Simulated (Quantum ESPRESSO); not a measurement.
Field gradients of Rb₂LiYCl₆ from the PAW reconstruction of the field gradient on a scalar-relativistic PBE ground state (a modified build of Quantum ESPRESSO, JTH datasets), 25 Ha, k-mesh 4×4×4 through Γ:

```yaml
crystal:
  lattice:
    - [0.00000, 5.24017, 5.24017]
    - [5.24017, 0.00000, 5.24017]
    - [5.24017, 5.24017, 0.00000]
  atoms:
    - { symbol: Rb, position: [0.75000, 0.75000, 0.75000] }
    - { symbol: Rb, position: [0.25000, 0.25000, 0.25000] }
    - { symbol: Li, position: [0.50000, 0.50000, 0.50000] }
    - { symbol: Y, position: [0.00000, 0.00000, 0.00000] }
    - { symbol: Cl, position: [0.74829, 0.25171, 0.25171] }
    - { symbol: Cl, position: [0.25171, 0.74829, 0.74829] }
    - { symbol: Cl, position: [0.25171, 0.74829, 0.25171] }
    - { symbol: Cl, position: [0.74829, 0.25171, 0.74829] }
    - { symbol: Cl, position: [0.25171, 0.25171, 0.74829] }
    - { symbol: Cl, position: [0.74829, 0.74829, 0.25171] }
```
Geometry: a computed entry of the Materials Project; it was not checked against measured cells. It is Rb2LiYCl6 in Fm-3m; whether this form has been observed was not checked. Stability against distortions was not tested. The run has no spin polarisation.

Vzz is the sum of three terms, each taken along its main axis: the smooth valence density, the ions (nucleus and frozen core) with the augmentation charges of all other spheres, and the all-electron minus smooth density in the atom's own sphere. The split hangs on the datasets.  Cores are frozen. Against all-electron runs on small test molecules, this scheme's |Vzz| missed by −3 to −9 % on Cl.

```tsv
site	smooth valence density	ions and other spheres	own sphere	Vzz (a.u.)
Cl (atoms 5, 6, 7, 8, 9, 10)	-0.154	0.180	…	…
```

Q: Fill in the missing entries.

A: 
- Cl (atoms 5, 6, 7, 8, 9, 10), own sphere: 0.437
- Cl (atoms 5, 6, 7, 8, 9, 10), Vzz (a.u.): 0.463
